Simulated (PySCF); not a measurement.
dichlorodifluoromethane (CCl2F2), singlet, at a GFN2-xTB geometry; CAMB3LYP/pcseg-1 run with PySCF.

PySCF was given this input:
```python
from pyscf import gto, scf, dft

mol = gto.Mole()
mol.atom = '''
    F    -0.07568153   -1.18441871   -1.00793111
    C    -0.02772612   -0.33888056    0.01794289
    F    -0.10865886   -1.06866927    1.12722657
    Cl   -1.40522901    0.77404077   -0.06366532
    Cl    1.51260667    0.53837542   -0.00582389
'''
mol.basis = 'pcseg-1'
mol.verbose = 4
mol.build()

mf = dft.RKS(mol)
mf.xc = 'camb3lyp'
mf.kernel()
```

It wrote (shortened):

```
PySCF version 2.14.0

[INPUT] verbose = 4
[INPUT] num. atoms = 5
[INPUT] num. electrons = 58
[INPUT] charge = 0
[INPUT] spin (= nelec alpha-beta = 2S) = 0
[INPUT] symmetry False subgroup None
[INPUT] Mole.unit = angstrom
[INPUT] Symbol           X                Y                Z      unit          X                Y                Z       unit  Magmom
[INPUT]  1 F     -0.075681530000  -1.184418710000  -1.007931110000 AA   -0.143017364388  -2.238226978711  -1.904713750329 Bohr   0.0
[INPUT]  2 C     -0.027726120000  -0.338880560000   0.017942890000 AA   -0.052394773297  -0.640391447339   0.033907147983 Bohr   0.0
[INPUT]  3 F     -0.108658860000  -1.068669270000   1.127226570000 AA   -0.205335486407  -2.019492238039   2.130149497633 Bohr   0.0
[INPUT]  4 Cl    -1.405229010000   0.774040770000  -0.063665320000 AA   -2.655497971194   1.462725064547  -0.120310018433 Bohr   0.0
[INPUT]  5 Cl     1.512606670000   0.538375420000  -0.005823890000 AA    2.858412340490   1.017382095998  -0.011005557080 Bohr   0.0

nuclear repulsion = 303.208365064449
number of shells = 15
number of NR pGTOs = 163
number of NR cGTOs = 78
basis = pcseg-1
ecp = {}

******** <class 'pyscf.dft.rks.RKS'> ********
method = RKS
initial guess = minao
damping factor = 0
level_shift factor = 0
DIIS = <class 'pyscf.scf.diis.CDIIS'>
diis_start_cycle = 1
diis_space = 8
diis_damp = 0
SCF conv_tol = 1e-09
SCF conv_tol_grad = None
SCF max_cycles = 50
direct_scf = True
direct_scf_tol = 1e-13
XC library pyscf.dft.libxc version 7.1.2
    S. Lehtola, C. Steigemann, M. J. T. Oliveira, and M. A. L. Marques,  SoftwareX 7, 1–5 (2018)
XC functionals = camb3lyp
    T. Yanai, D. P. Tew, and N. C. Handy,  Chem. Phys. Lett. 393, 51 (2004)
radial grids:
    Treutler-Ahlrichs [JCP 102, 346 (1995); DOI:10.1063/1.469408] (M4) radial grids

becke partition: Becke, JCP 88, 2547 (1988); DOI:10.1063/1.454033
pruning grids: <function nwchem_prune>
grids dens level: 3
symmetrized grids: False
atomic radii adjust function: <function treutler_atomic_radii_adjust>
small_rho_cutoff = 0
Set gradient conv threshold to 3.16228e-05
Initial guess from minao.
tot grids = 80408
init E= -1158.74255400898
  HOMO = -0.375693803327435  LUMO = -0.00456131973045615  gap/eV = 10.09903
cycle= 1 E= -1157.86416946459  delta_E= 0.878  |g|= 0.948  |ddm|= 2.36
  HOMO = -0.413400264964095  LUMO = -0.104850231691206  gap/eV = 8.39607
cycle= 2 E= -1157.69486150171  delta_E= 0.169  |g|= 1.41  |ddm|=  1.6
  HOMO = -0.403101984372865  LUMO = 0.00040522900908968  gap/eV = 10.97999
cycle= 3 E= -1158.06320130504  delta_E= -0.368  |g|= 0.0349  |ddm|= 0.916
  HOMO = -0.404402136627593  LUMO = 0.00770809068935474  gap/eV = 11.21409
cycle= 4 E= -1158.06342634399  delta_E= -0.000225  |g|= 0.0223  |ddm|= 0.0511
  HOMO = -0.403333461573003  LUMO = 0.00797610679651939  gap/eV = 11.19230
cycle= 5 E= -1158.06351022653  delta_E= -8.39e-05  |g|= 0.00502  |ddm|= 0.0214
  HOMO = -0.403559699698773  LUMO = 0.00826970697058016  gap/eV = 11.20645
cycle= 6 E= -1158.06351650763  delta_E= -6.28e-06  |g|= 0.000688  |ddm|= 0.0064
  HOMO = -0.403590114489818  LUMO = 0.00820739384583469  gap/eV = 11.20558
cycle= 7 E= -1158.06351676608  delta_E= -2.58e-07  |g|= 0.00016  |ddm|= 0.00201
  HOMO = -0.403573764025563  LUMO = 0.00822082261358181  gap/eV = 11.20550
cycle= 8 E= -1158.06351677536  delta_E= -9.28e-09  |g|= 3.54e-05  |ddm|= 0.000282
  HOMO = -0.403581667091933  LUMO = 0.00821818003014085  gap/eV = 11.20564
cycle= 9 E= -1158.06351677593  delta_E= -5.7e-10  |g|= 8.06e-06  |ddm|= 9.25e-05
  HOMO = -0.403578458382461  LUMO = 0.00822150142501465  gap/eV = 11.20565
Extra cycle  E= -1158.06351677595  delta_E= -1.68e-11  |g|= 5.03e-06  |ddm|= 2.07e-05
converged SCF energy = -1158.06351677595
```
